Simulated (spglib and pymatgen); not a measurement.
# Mn3B4: one structure

```
CELL_PARAMETERS angstrom
     -1.47208     1.50336     6.44166
      1.47208    -1.50336     6.44166
      1.47208     1.50336    -6.44166
ATOMIC_POSITIONS crystal
  Mn 0.18733 0.68733 0.50000
  Mn 0.81267 0.31267 0.50000
  Mn 0.00000 0.00000 0.00000
  B  0.43335 0.43335 0.00000
  B  0.56665 0.56665 0.00000
  B  0.35834 0.85834 0.50000
  B  0.64166 0.14166 0.50000
```

**Question.** Give it as an XYZ file.

**Answer.** 
```xyz
7
Lattice="-1.4721 1.5034 6.4417 1.4721 -1.5034 6.4417 1.4721 1.5034 -6.4417" Properties=species:S:1:pos:R:3 pbc="T T T"
Mn     1.4721     0.0000     2.4134
Mn     0.0000     1.5034     4.0282
Mn     0.0000     0.0000     0.0000
B      0.0000     0.0000     5.5830
B      0.0000     0.0000     7.3003
B      1.4721     0.0000     4.6166
B      0.0000     1.5034     1.8251
```

Coordinates from mp-10118 of the Materials Project (computed, not measured). Worked out with spglib and pymatgen to 0.01 Å.
